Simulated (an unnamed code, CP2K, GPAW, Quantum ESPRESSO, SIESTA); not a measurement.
**One structure in several programs: Sr2Si3Ni (P1, 6 atoms in the cell)**

Self-consistent single point, at a second geometry (lattice scaled by 0.98). First geometry:

```
CELL_PARAMETERS angstrom
      4.08263     0.00000     0.00000
     -2.04131     3.53566     0.00000
      0.00000     0.00000     9.33011
ATOMIC_POSITIONS crystal
  Sr 0.34445 0.65627 0.23822
  Sr 0.33786 0.68801 0.76913
  Si 0.64975 0.34153 0.49019
  Si 0.94964 0.97239 0.99550
  Si 0.01984 0.00806 0.49820
  Ni 0.69846 0.33374 0.00877
```

Shared settings, as the unnamed code writes them: kpoints.mp_grid.grid = 6 6 2; scf.occupations.method = gaussian; scf.occupations.width = 0.2 eV. Potentials and cutoffs stand in the table.

| code | model | ΔF from the first geometry (meV/atom) | pressure (GPa) | largest force (eV/Å) | cutoff |
|---|---|---|---|---|---|
| GPAW | LDA (Perdew-Wang 92), GPAW PAW datasets LDA (gpaw-data 1.0.1) | -4.4 | 1.55 | 1.952 | 850 eV |
| unnamed code | LDA (PW92), PAW files made with PBE | -7.8 | 1.07 | 1.932 | default |
| CP2K | LDA (Pade form), GPW, DZVP-MOLOPT-SR-GTH basis, GTH-PADE potentials (GTH_POTENTIALS) | -7.9 | 1.04 | 1.882 | grid 600 Ry |
| Quantum ESPRESSO | LDA (PZ), GBRV 1.5 ultrasoft (LDA) pseudopotentials | -7.6 | 1.08 | 1.932 | 50 Ry |
| SIESTA | LDA PW92, numerical atomic orbitals DZP, PseudoDojo LDA standard norm-conserving potentials (rewritten from UPF to PSML) | 34.3 | 7.08 | 2.121 | grid 300 Ry |

Size of the force on each atom (eV/Å): Sizes of forces hide their directions.

```
code                Sr1    Sr2    Si3    Si4    Si5    Ni6
----------------  -----  -----  -----  -----  -----  -----
GPAW              0.342  0.644  1.952  1.702  1.857  1.299
unnamed           0.338  0.632  1.932  1.662  1.838  1.260
CP2K              0.343  0.629  1.882  1.639  1.790  1.230
Quantum ESPRESSO  0.336  0.637  1.932  1.667  1.838  1.266
SIESTA            0.507  1.294  2.121  2.039  1.999  1.543
```

On the unnamed code's run: spin polarisation is off.

The spread over the programs that give each value: ΔF from the first geometry within 42.2 meV/atom; pressure within 6.04 GPa; largest force within 0.239 eV/Å.

CP2K and SIESTA use small atom-centred bases, whose incompleteness enters pressures, forces and empty levels differently from a plane-wave cutoff. The unnamed code's pressure is given at a fixed set of plane waves, as the other plane-wave codes print theirs. The same LDA comes in different parametrisations, which differ slightly. In the pressure, SIESTA (by 6.00) lies more than 1 GPa from the median of the plane-wave programs. In the force vectors, SIESTA (by 0.677) lies more than 0.08 eV/Å from the median of the plane-wave programs.

The shared mesh is coarse (it stands for a supercell whose shortest vector is 18 Å), so the values are not converged in it.

The starting cell comes from a database of computed structures (which also holds hypothetical and non-ambient phases and stackings), without a prior relaxation at this level. Its atoms were displaced at random from the sites of space group no. 187. For this run, on top of that: lattice scaled by 0.98.

Keys are those of the unnamed code.
